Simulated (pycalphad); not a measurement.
An equivalent pycalphad script:

```python
from pycalphad import Database, equilibrium, calculate, variables as v
import numpy as np
db = Database('COST507.tdb')
comps = ['ZN', 'CU', 'VA']
phases = ['BCC_B2', 'CUZN_GAMMA', 'FCC_A1', 'HCP_A3', 'HCP_ZN', 'LIQUID']
eq = equilibrium(db, comps, phases, {v.X('CU'): 0.1792, v.T: np.arange(850, 299, -10), v.P: 101325, v.N: 1}, output=['HM', 'SM'])
```

CALPHAD calculation (pycalphad, COST 507 light-alloy database (1999)), 1 atm. These are 1990s assessments: newer ones move some temperatures and phases. Phase fractions are per mole of atoms. Diffusion is slow at the low end, where real alloys seldom reach equilibrium.

Results at three of the temperatures:

```
T = 710.00 K, P = 101325 Pa, N = 1 mol of atoms
G = -41486 J/mol, H = 6051 J/mol, S = 66.95 J/(mol K)  (SER reference)
chemical potentials (J/mol): Zn -36628, Cu -63737
phase             fraction      x(Zn)      x(Cu)
HCP_A3              1.0000     0.8208     0.1792
```

```
T = 680.00 K, P = 101325 Pa, N = 1 mol of atoms
G = -39496 J/mol, H = 5171 J/mol, S = 65.69 J/(mol K)  (SER reference)
chemical potentials (J/mol): Zn -34622, Cu -61820
phase             fraction      x(Zn)      x(Cu)
HCP_A3              1.0000     0.8208     0.1792
```

```
T = 470.00 K, P = 101325 Pa, N = 1 mol of atoms
G = -26730 J/mol, H = -691 J/mol, S = 55.40 J/(mol K)  (SER reference)
chemical potentials (J/mol): Zn -21759, Cu -49501
phase             fraction      x(Zn)      x(Cu)
HCP_A3              1.0000     0.8208     0.1792
```

Changes of the phase set, refined by bisection:

```
T (°C)  phases above  phases below
------  ------------  ------------
546.4   hcp + liquid           hcp
```

HCP_A3 is hcp. In Cu-Zn the hcp model also describes the ε phase near CuZn₄.
